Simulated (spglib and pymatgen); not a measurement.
## K2ReH9: a form to analyse

A powder of K2ReH9 is hexagonal.

Simulated powder pattern, Fe Kα, λ = 1.93735 Å (kinematic, ideal powder, no thermal factors, no anomalous dispersion; the 18 strongest lines at most, above 1 %, up to 2θ = 90°):

| 2θ (°) | I/Imax (%) |
|---|---|
| 23.52 | 100 |
| 24.36 | 84 |
| 31.18 | 31 |
| 34.12 | 87 |
| 41.01 | 24 |
| 41.34 | 49 |
| 41.86 | 67 |
| 47.82 | 31 |
| 48.11 | 19 |
| 54.64 | 17 |
| 59.65 | 36 |
| 65.02 | 18 |
| 65.26 | 19 |
| 65.64 | 28 |
| 70.31 | 11 |
| 75.29 | 13 |
| 80.04 | 24 |
| 85.40 | 11 |

### Question
Index the lines and give the lattice centring and cell parameters.

### Answer
Centring P, a = b = 9.5058 Å, c = 5.5301 Å, α = β = 90.00°, γ = 120.00°. Lines: 23.52° (1 1 -2 0), 24.36° (1 0 -1 1), 31.18° (1 1 -2 1), 34.12° (2 0 -2 1), 41.01° (0002), 41.34° (3 0 -3 0), 41.86° (2 1 -3 1), 47.82° (1 1 -2 2), 48.11° (2 2 -4 0), 54.64° (3 1 -4 1), 59.65° (3 0 -3 2), 65.02° (2 2 -4 2), 65.26° (4 1 -5 0), 65.64° (3 2 -5 1), 70.31° (2 0 -2 3), 75.29° (2 1 -3 3), 80.04° (4 1 -5 2), 85.40° (5 1 -6 1). The structure behind the pattern has space group P-62m (No. 189); the lines alone need not fix it.

Coordinates from mp-29877 of the Materials Project (computed, not measured). Worked out with spglib and pymatgen to 0.01 Å.
